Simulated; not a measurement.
**Habitual settings against a tight run: Be3Ni (P1, 4 atoms in the cell)**

Self-consistent single point.

```xyz
4
Lattice="-1.5696 1.5696 3.4045 1.5696 -1.5696 3.4045 1.5696 1.5696 -3.4045" Properties=species:S:1:pos:R:3 pbc="T T T"
Be    -0.0151     1.5493     1.7184
Be     1.5831    -0.0087     1.6891
Be     0.0296     0.0192     3.4144
Ni    -0.0279     0.0097    -0.0129
```

Level of theory: LDA (PW92), default PAW files made with PBE (plane waves).

Base settings: basis.ecutwfc = 420 eV; kpoints.mp_grid.grid = 9 9 12; hamiltonian.xc = lda; hamiltonian.pseudopotentials = {kind: paw} (the program's default PAW files); scf.occupations.method = cold; scf.occupations.width = 0.05 eV.

Tight run (finer mesh or higher cutoff; not a proven limit): basis.ecutwfc: 420 eV → 590 eV; kpoints.mp_grid.grid: 9 9 12 → 13 13 17; scf.convergence.dr2_threshold: default (1e-07 eV) → 1e-09 eV. It gave Fermi level (on the code's own zero) 11.07 eV; pressure -7.15 GPa; largest force (vector length) 0.405 eV/Å.

Quick runs, as changes from the base:
- A: the base itself
- B: basis.ecutwfc: 420 eV → 250 eV; kpoints.mp_grid.grid: 9 9 12 → 3 3 3; hamiltonian.xc: lda → pbesol; scf.occupations.method: cold → gaussian; scf.occupations.width: 0.05 eV → 0.136 eV; kpoints.mp_grid.shift: default → 0.5 0.5 0.5 [PBEsol]
- C: basis.ecutwfc: 420 eV → 250 eV; kpoints.mp_grid.grid: 9 9 12 → 6 6 6; hamiltonian.xc: lda → pbesol; scf.occupations.method: cold → methfessel_paxton; scf.occupations.width: 0.05 eV → 0.272 eV; kpoints.mp_grid.shift: default → 0.5 0.5 0.5; scf.convergence.dr2_threshold: default (1e-07 eV) → 0.001 eV [PBEsol]
- D: basis.ecutwfc: 420 eV → 335 eV; kpoints.mp_grid.grid: 9 9 12 → 6 6 6; scf.occupations.width: 0.05 eV → 0.136 eV; kpoints.mp_grid.shift: default → 0.5 0.5 0.5
- E: kpoints.mp_grid.grid: 9 9 12 → 4 4 4; scf.occupations.method: cold → fermi_dirac; scf.occupations.width: 0.05 eV → 0.136 eV; kpoints.mp_grid.shift: default → 0.5 0.5 0.5
- F: basis.ecutwfc: 420 eV → 335 eV; kpoints.mp_grid.grid: 9 9 12 → 2 2 2; kpoints.mp_grid.shift: default → 0.5 0.5 0.5

Energies are extrapolated to zero smearing width, which holds to low order in the width alone.

Dashes: energy of B, C, another energy zero.

† marks runs with another functional, U, potentials or spin treatment: their distance from the tight run is not a convergence error alone.

The count of work is k-points × plane waves × bands × iterations; it is no time. 

Pressures in the table are the program's without its Pulay estimate, at a fixed set of plane waves; the tight run's value above holds the estimate.

The starting cell comes from a database of computed structures (which also holds hypothetical and non-ambient phases and stackings), without a prior relaxation at this level. Its atoms were displaced at random from the sites of space group no. 139. Spin polarisation is off. In the base run, with a pressure of about -7 GPa the cell is away from its equilibrium volume at this level.

```csv
run,energy less tight (meV/atom),pressure less tight (GPa),largest miss in a force vector (eV/Å),count of work / tight
A,0.3,-0.06,0.009,0.16
B†,–,-70.81,0.058,0.0024
C†,–,-69.90,0.017,0.013
D,22.4,-3.44,0.023,0.028
E,1.2,-0.09,0.014,0.011
F,-212.6,-3.50,0.120,0.00090
```

Among the runs at the tight run's level, the energy misses run from 0.3 to 212.6 meV/atom.

Keys are those of the program.
